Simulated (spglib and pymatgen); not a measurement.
## Ba₄(Sn₃Bi)₃ in P6₃/mmc

Space group P6₃/mmc (No. 194); a = b = 7.4261 Å, c = 22.2925 Å, α = β = 90.00°, γ = 120.00°

```csv
atom,site,symmetry,x,y,z
Ba,4f,3m.,0.3333,0.6667,0.1357
Ba,2a,-3m.,0.0000,0.0000,0.0000
Ba,2b,-6m2,0.0000,0.0000,0.2500
Sn,12k,.m.,0.3946,0.1973,0.1246
Sn,6h,mm2,0.5315,0.0629,0.2500
Bi,6g,.2/m.,0.5000,0.5000,0.5000
```

In the conventional cell, repeated periodically, the Ba atom at (0.0000, 0.0000, 0.2500) of the first cell is replaced by Sc; no atom relaxes.

Question: Give the symmetry of the changed crystal and its independent sites.

Answer: Hexagonal, point group -6m2 (order 12, from 24), Pearson symbol hP32. Geometry alone; nothing is said of energy. Sites in one of the equivalent settings:

Space group P-6m2 (No. 187); a = 7.426 Å, b = 7.426 Å, c = 22.293 Å, α = 90.00°, β = 90.00°, γ = 120.00°

```csv
atom,site,symmetry,x,y,z
Ba,2i,3m.,0.6667,0.3333,0.3857
Ba,2h,3m.,0.3333,0.6667,0.1143
Ba,2g,3m.,0.0000,0.0000,0.2500
Ba,1b,-6m2,0.0000,0.0000,0.5000
Sc,1a,-6m2,0.0000,0.0000,0.0000
Sn,6n,.m.,0.3946,0.1973,0.1254
Sn,6n,.m.,0.1973,0.3945,0.3746
Sn,3k,mm2,0.0629,0.5315,0.5000
Sn,3j,mm2,0.5315,0.0629,0.0000
Bi,6n,.m.,0.5000,0.5000,0.2500
```

Structure: Materials Project mp-1214568, relaxed with DFT. (spglib and pymatgen; tolerance 0.01 Å.)
